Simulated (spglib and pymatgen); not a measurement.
**InGa(CuSe₂)₂ structure problem**

```yaml
crystal:
  lattice:
    - [-2.88283, 2.88283, 5.72935]
    - [2.88283, -2.88283, 5.72935]
    - [2.88283, 2.88283, -5.72935]
  atoms:
    - { symbol: In, position: [0.50000, 0.50000, 0.00000] }
    - { symbol: Ga, position: [0.75000, 0.25000, 0.50000] }
    - { symbol: Cu, position: [0.25000, 0.75000, 0.50000] }
    - { symbol: Cu, position: [0.00000, 0.00000, 0.00000] }
    - { symbol: Se, position: [0.10387, 0.10087, 0.46750] }
    - { symbol: Se, position: [0.89913, 0.36663, 0.00300] }
    - { symbol: Se, position: [0.63337, 0.63637, 0.53250] }
    - { symbol: Se, position: [0.36363, 0.89613, 0.99700] }
```

### Question
Convert this structure to an XYZ file.

### Answer

```xyz
8
Lattice="-2.8828 2.8828 5.7294 2.8828 -2.8828 5.7294 2.8828 2.8828 -5.7294" Properties=species:S:1:pos:R:3 pbc="T T T"
In     0.0000     0.0000     5.7294
Ga     0.0000     2.8828     2.8647
Cu     2.8828     0.0000     2.8647
Cu     0.0000     0.0000     0.0000
Se     1.3391     1.3564    -1.5054
Se    -1.5265     1.5438     7.2348
Se     1.5438     1.5265     4.2239
Se     4.4093     1.3391     1.5054
```

The structure is the DFT-relaxed one (GGA, GGA+U or r2SCAN) of Materials Project entry mp-1224147. Analysis: spglib and pymatgen, 0.01 Å.
